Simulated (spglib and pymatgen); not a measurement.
# TiCl3: a form to analyse

The cell below is in an arbitrary setting: basis, origin, orientation and order of atoms are not standard.

```
CELL_PARAMETERS angstrom
     -8.49558    -6.22742    -0.43893
      0.52980     0.63898   -19.32012
      5.53113     0.00252    19.52097
ATOMIC_POSITIONS crystal
  Cl 0.42861 0.28780 0.96500
  Cl 0.41781 0.79220 0.94340
  Cl 0.39161 0.25670 0.59920
  Cl 0.74661 0.82330 0.30920
  Cl 0.10081 0.82330 0.30920
  Cl 0.07461 0.28780 0.96500
  Cl 0.71061 0.72810 0.88300
  Cl 0.09671 0.31580 0.65520
  Cl 0.06381 0.79220 0.94340
  Cl 0.07651 0.79110 0.61480
  Cl 0.78181 0.35190 0.02540
  Cl 0.42871 0.85260 0.67280
  Cl 0.78231 0.85260 0.67280
  Cl 0.41591 0.28890 0.29360
  Cl 0.71011 0.22740 0.23560
  Cl 0.74581 0.25670 0.59920
  Cl 0.39571 0.76420 0.25320
  Cl 0.06371 0.22740 0.23560
  Ti 0.72331 0.50970 0.58940
  Ti 0.40431 0.50970 0.58940
  Ti 0.08671 0.54000 0.95420
  Ti 0.76911 0.57030 0.31900
  Ti 0.40571 0.54000 0.95420
  Ti 0.08811 0.57030 0.31900
```

**Question.** Reduce this cell to its standard setting and name the space group.

**Answer.** Monoclinic, point group 2/m, Pearson symbol mS48; the primitive cell holds 24 atoms. Sites, in one of the equivalent choices of origin:

Space group C2/m (No. 12); a = 6.1318 Å, b = 10.5427 Å, c = 19.3379 Å, α = γ = 90.00°, β = 90.25°

| atom | site | symmetry | x | y | z |
|---|---|---|---|---|---|
| Ti | 8j | 1 | 0.3176 | 0.3405 | 0.3345 |
| Ti | 4g | 2 | 0.0000 | 0.3405 | 0.0000 |
| Cl | 8j | 1 | 0.3225 | 0.3229 | 0.0717 |
| Cl | 8j | 1 | 0.4946 | 0.1770 | 0.2630 |
| Cl | 4i | m | 0.0356 | 0.0000 | 0.7407 |
| Cl | 4i | m | 0.3303 | 0.0000 | 0.5905 |
| Cl | 4i | m | 0.3505 | 0.0000 | 0.0748 |
| Cl | 8j | 1 | 0.1407 | 0.1768 | 0.4060 |

Structure: Materials Project mp-571377, relaxed with DFT. (spglib and pymatgen; tolerance 0.01 Å.)
